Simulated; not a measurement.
C$_{3}$H$_{12}$BN, charge +1, doublet, at a GFN2-xTB geometry (a state made from the parent by changing its charge; the spin is typed, not shown lowest). Base run: BLYP/6-31G**.

Here is a job for the program.
Input for the program:
```yaml
crystal:
  periodic: [false, false, false]
  atoms:
    - {symbol: B, position_ang: [0.70004647, 0.99439565, 1.02337154]}
    - {symbol: H, position_ang: [1.86700415, 1.18348846, 0.76635640]}
    - {symbol: H, position_ang: [0.55226165, 2.15138422, 0.70188544]}
    - {symbol: H, position_ang: [0.46951463, 0.71989520, 2.13914012]}
    - {symbol: C, position_ang: [0.31466106, 0.35519733, -1.38744051]}
    - {symbol: N, position_ang: [0.01122921, 0.01634462, 0.01487759]}
    - {symbol: C, position_ang: [-1.45051649, 0.07208607, 0.20929031]}
    - {symbol: C, position_ang: [0.47675566, -1.35856880, 0.27968277]}
    - {symbol: H, position_ang: [-0.17683315, -0.34411200, -2.06437442]}
    - {symbol: H, position_ang: [1.38710755, 0.30839832, -1.56725986]}
    - {symbol: H, position_ang: [-0.03416762, 1.35937788, -1.62110487]}
    - {symbol: H, position_ang: [-1.70734277, -0.20763440, 1.22876346]}
    - {symbol: H, position_ang: [-1.95014737, -0.61320470, -0.47662127]}
    - {symbol: H, position_ang: [-1.81962191, 1.07901953, 0.02296946]}
    - {symbol: H, position_ang: [-0.00103253, -2.05884750, -0.40669724]}
    - {symbol: H, position_ang: [1.55517643, -1.42572537, 0.14773087]}
    - {symbol: H, position_ang: [0.23384289, -1.65071778, 1.29901574]}
basis:
  gaussian:
    orbitals: 6-31G__.json
hamiltonian:
  xc: blyp
total_charge: 1
magnetization: {spin_polarized: true, initial_magnetization: 1}
```
The basis file holds 6-31G** in the JSON format of the Basis Set Exchange.

Each row names what was changed in the base input (with any setting that the change needs).

| change | ΔE vs base (mEh) |
|---|---|
| base | 0.000 |
| final_grid = 6, 12, 29 | -0.014 |
| lower_state_search = full | 0.000 |
| point_charge = charge:0.5 position_ang:1.9709, -3.1629, 3.7657 | 47.971 |
| nuclear_model = gaussian | 0.018 |
| lower_state_search = off | 0.000 |
| lower_state_search = light | 0.000 |
| point_charge = charge:1.0 position_ang:3.9784, -3.4094, -0.7336 | 96.663 |
| accuracy = high | -0.004 |
| point_charge = charge:-1.0 position_ang:1.7557, -0.855, 4.9442 | -98.664 |
| final_grid = 4, 8, 17 | -0.140 |
